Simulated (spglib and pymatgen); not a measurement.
Simulated powder pattern, Cu Kα1, λ = 1.54056 Å (kinematic, ideal powder, no thermal factors, no anomalous dispersion; the 14 strongest lines at most, above 1 %, up to 2θ = 90°):

```
2θ (°)  I/Imax (%)
------  ----------
21.23           23
27.71           37
31.51          100
37.67           61
41.24           52
48.30          9.1
49.38           22
50.41           15
57.07           36
59.74           18
66.23           18
69.11           21
73.12           13
87.27           12
```

Task: Which structure gives this pattern?
A) LaB2Ir3, P6/mmm (No. 191), a = b = 5.6298 Å, c = 3.0395 Å, α = β = 90.00°, γ = 120.00°
B) LaSi3Ir, I4mm (No. 107), a = b = 4.2878 Å, c = 9.8750 Å, α = β = γ = 90.00°
C) LaAsIr, I4₁md (No. 109), a = b = 4.2158 Å, c = 14.9591 Å, α = β = γ = 90.00°
D) LaGeIr, I4₁md (No. 109), a = b = 4.3748 Å, c = 14.2350 Å, α = β = γ = 90.00°

Result: D, LaGeIr, I4₁md (No. 109), a = b = 4.3748 Å, c = 14.2350 Å, α = β = γ = 90.00°

Other candidates: LaAsIr, DFT-relaxed, Materials Project mp-1071028; LaSi3Ir, DFT-relaxed, Materials Project mp-2914; LaB2Ir3, DFT-relaxed, Materials Project mp-10112.

The structure is the DFT-relaxed one (GGA, GGA+U or r2SCAN) of Materials Project entry mp-1077512. (spglib and pymatgen; tolerance 0.01 Å.)
